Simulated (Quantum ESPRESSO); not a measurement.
Quantum ESPRESSO 7.5 runs on several systems. Levels: (1) DFT, PBE, plane waves, SSSP 1.1.2 efficiency PBE; (2) DFT, PBE, plane waves, PseudoDojo 0.5 standard norm-conserving PBE (local tails restored to the Coulomb form). Common settings: task = scf, tprnfor = true, tstress = false, diagonalization = david (default), mixing_mode = plain (default), mixing_beta = 0.7 (default), mixing_ndim = 8 (default).

One run each, counts alone.

| no. | system | kind | level | k_points | ecutwfc | ecutrho | occupations | k-points computed | bands | electrons | layout | SCF iterations |
|---|---|---|---|---|---|---|---|---|---|---|---|---|
| 1 | CsCl-type NiAl, 4 atoms | metal, bulk | (1) | 6×12×12 | 45 Ry | 360 Ry | smearing | 112 | 25 | 42 | 8 ranks | 23 |
| 2 | diamond-structure Si with 2 Ge on Si sites (Si14Ge2), unrelaxed at the host's lattice constant, 16 atoms | group-14 elements, bulk | (1) | 2×2×2 | 45 Ry | 360 Ry | smearing | 4 | 50 | 84 | 8 ranks | 11 |
| 3 | bcc W, atoms displaced (W10), 10 atoms | metal, long cell | (1) | 4×4×1 | 45 Ry | 360 Ry | smearing | 10 | 84 | 140 | 8 ranks | 22 |
| 4 | WSe2 sheet, 1x1, atoms displaced, 3 atoms | compound, slab or sheet | (2) | 6×6×1 | 86 Ry | 344 Ry | fixed | 20 | 23 | 46 | 8 ranks | 13 |
| 5 | zinc-blende GaAs, atoms displaced (Ga4As4), 8 atoms | compound, bulk | (2) | 2×2×4 | 84 Ry | 336 Ry | smearing | 12 | 67 | 112 | 8 ranks | 11 |
| 6 | bcc Fe (Fe8), 8 atoms, spin-polarised from a ferromagnetic start (nspin = 2, starting_magnetization 0.3 on Fe) | metal, bulk, spin-polarised | (1) | 3×3×3 | 45 Ry | 360 Ry | smearing | 4 | 77 | 128 | 8 ranks | 15 |

Changes, each made alone in every run:
A. diagonalization: david (default) → rmm-paro

### Question
Where does each change help in SCF iterations, and where does it hurt (bar: 25 % and three or more)?

### Answer
- A helps for no system and costs for 1, 3, 4, 6; within the bar: 2, 5.

```csv
no.,before,A (ratio)
1,23,40 (1.7)
2,11,10 (0.91)
3,22,34 (1.5)
4,13,51 (3.9)
5,11,12 (1.1)
6,15,19 (1.3)
```

Pairs with a ratio agree in their result (bars such as 1.0 meV/atom in energy). An iteration's cost differs between solvers, so these counts don't give the time.
